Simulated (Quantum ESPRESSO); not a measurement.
Cs2KAsI6: field gradients at the nuclei

```xyz
10
Lattice="0.0000 6.2834 6.2834 6.2834 0.0000 6.2834 6.2834 6.2834 0.0000" Properties=species:S:1:pos:R:3 pbc="T T T"
K      6.2834     6.2834     6.2834
Cs     9.4251     9.4251     9.4251
Cs     3.1417     3.1417     3.1417
As     0.0000     0.0000     0.0000
I      2.8817     6.2834     6.2834
I      9.6851     6.2834     6.2834
I      6.2834     2.8817     6.2834
I      6.2834     9.6851     6.2834
I      6.2834     6.2834     2.8817
I      6.2834     6.2834     9.6851
```
The geometry is a computed Materials Project entry, not a measured one. It is Cs2KAsI6 in Fm-3m; whether this form has been observed was not checked. Stability against distortions was not tested.

Convention: |Vzz| is the largest principal value, η_Q = (Vxx − Vyy)/Vzz, |C_Q| = |eQVzz/h|. Cores are frozen. I had no test against all-electron runs. Spin–orbit coupling is left out, a limit on I.

Quadrupole moments taken as inputs (sizes, barn, from the tables of PySCF and pymatgen): ³⁹K 0.0585, ¹³³Cs 0.00343, ⁷⁵As 0.314, ¹²⁷I 0.696.

Problem. What do the calculations give at each independent site (field gradients by a PBE PAW density (pw.x of a modified build of Quantum ESPRESSO, JTH datasets) with the all-electron reconstruction of Petrilli and co-workers, 20 Ha, k-mesh 3×3×3 through Γ)?

Solution. 
| site | site symmetry | Vzz (10²¹ V/m²) | η_Q | ∣C_Q∣ (MHz) |
|---|---|---|---|---|
| K (atom 1) | m-3m | 0 | – | 0 (³⁹K) |
| Cs (atoms 2, 3) | -43m | 0 | – | 0 (¹³³Cs) |
| As (atom 4) | m-3m | 0 | – | 0 (⁷⁵As) |
| I (atoms 5, 6, 7, 8, 9, 10) | 4mm | 47.57 | 0.00 | 801 (¹²⁷I) |
